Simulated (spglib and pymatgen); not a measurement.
Space group Immm (No. 71); a = 7.213 Å, b = 9.797 Å, c = 15.933 Å, α = β = γ = 90.00°

```json
[
 {"atom": "Nb", "site": "4i", "symmetry": "mm2", "x": "0.0000", "y": "0.0000", "z": "0.0917"},
 {"atom": "Tl", "site": "8l", "symmetry": "m..", "x": "0.0000", "y": "0.2190", "z": "0.3331"},
 {"atom": "Tl", "site": "2d", "symmetry": "mmm", "x": "0.0000", "y": "0.5000", "z": "0.0000"},
 {"atom": "S", "site": "8n", "symmetry": "..m", "x": "0.2477", "y": "0.1028", "z": "0.0000"},
 {"atom": "Cl", "site": "8m", "symmetry": ".m.", "x": "0.2397", "y": "0.0000", "z": "0.2092"},
 {"atom": "Cl", "site": "8l", "symmetry": "m..", "x": "0.0000", "y": "0.2588", "z": "0.1353"},
 {"atom": "Cl", "site": "2c", "symmetry": "mmm", "x": "0.0000", "y": "0.0000", "z": "0.5000"}
]
```

Task: Expand the sites to the full conventional cell.

Result: 40 atoms, in fractional coordinates:

```csv
atom,x,y,z
Nb,0.0000,0.0000,0.0917
Nb,0.0000,0.0000,0.9083
Nb,0.5000,0.5000,0.4083
Nb,0.5000,0.5000,0.5917
Tl,0.0000,0.2190,0.3331
Tl,0.0000,0.2190,0.6669
Tl,0.0000,0.7810,0.3331
Tl,0.0000,0.7810,0.6669
Tl,0.5000,0.2810,0.1669
Tl,0.5000,0.2810,0.8331
Tl,0.5000,0.7190,0.1669
Tl,0.5000,0.7190,0.8331
Tl,0.0000,0.5000,0.0000
Tl,0.5000,0.0000,0.5000
S,0.2477,0.1028,0.0000
S,0.2477,0.8972,0.0000
S,0.2523,0.3972,0.5000
S,0.2523,0.6028,0.5000
S,0.7477,0.3972,0.5000
S,0.7477,0.6028,0.5000
S,0.7523,0.1028,0.0000
S,0.7523,0.8972,0.0000
Cl,0.2397,0.0000,0.2092
Cl,0.2397,0.0000,0.7908
Cl,0.2603,0.5000,0.2908
Cl,0.2603,0.5000,0.7092
Cl,0.7397,0.5000,0.2908
Cl,0.7397,0.5000,0.7092
Cl,0.7603,0.0000,0.2092
Cl,0.7603,0.0000,0.7908
Cl,0.0000,0.2588,0.1353
Cl,0.0000,0.2588,0.8647
Cl,0.0000,0.7412,0.1353
Cl,0.0000,0.7412,0.8647
Cl,0.5000,0.2412,0.3647
Cl,0.5000,0.2412,0.6353
Cl,0.5000,0.7588,0.3647
Cl,0.5000,0.7588,0.6353
Cl,0.0000,0.0000,0.5000
Cl,0.5000,0.5000,0.0000
```

The structure is the DFT-relaxed one (GGA, GGA+U or r2SCAN) of Materials Project entry mp-555900. (spglib and pymatgen; tolerance 0.01 Å.)
